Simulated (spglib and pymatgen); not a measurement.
# Li$_{2}$NiF$_{4}$: one structure

This cell was written in a non-standard basis with a shifted origin.

```xyz
14
Lattice="5.7538 0.0000 0.0000 2.8769 2.9496 -12.2993 0.0000 0.0000 8.1995" Properties=species:S:1:pos:R:3 pbc="T T T"
F      2.1593     0.0142     3.0942
F      2.0168     0.0142     7.1415
F      6.4034     1.3940    -3.0002
F      6.4034     1.5840     0.9366
F      3.5265     1.5840     1.0996
F      4.8937     0.0142     3.0942
F      3.5265     1.3940    -3.1632
F      5.0362     0.0142     7.1415
Li     2.0880     0.0142     5.1179
Li     0.6496     0.0142     1.9578
Li     4.9649     0.0142     5.1179
Li     3.5265     0.0142     0.0784
Ni     6.4034     1.4890    -1.0318
Ni     3.5265     1.4890    -5.1315
```

Task: Find the space group, the conventional cell and the occupied Wyckoff positions.

Result: Orthorhombic, point group mmm, Pearson symbol oI28; the primitive cell holds 14 atoms. Sites, in one of the equivalent choices of origin:

Space group Imma (No. 74); a = 5.7538 Å, b = 5.8993 Å, c = 8.1995 Å, α = β = γ = 90.00°

```
atom  site  symmetry       x       y       z
----  ----  --------  ------  ------  ------
Li      4e       mm2  0.0000  0.2500  0.6354
Li      4c     .2/m.  0.2500  0.2500  0.2500
Ni      4a     2/m..  0.0000  0.0000  0.0000
F       8i       .m.  0.2376  0.2500  0.0032
F       8h       m..  0.0000  0.0161  0.2401
```

The structure is the DFT-relaxed one (GGA, GGA+U or r2SCAN) of Materials Project entry mp-35759. By spglib and pymatgen, symprec 0.01 Å.
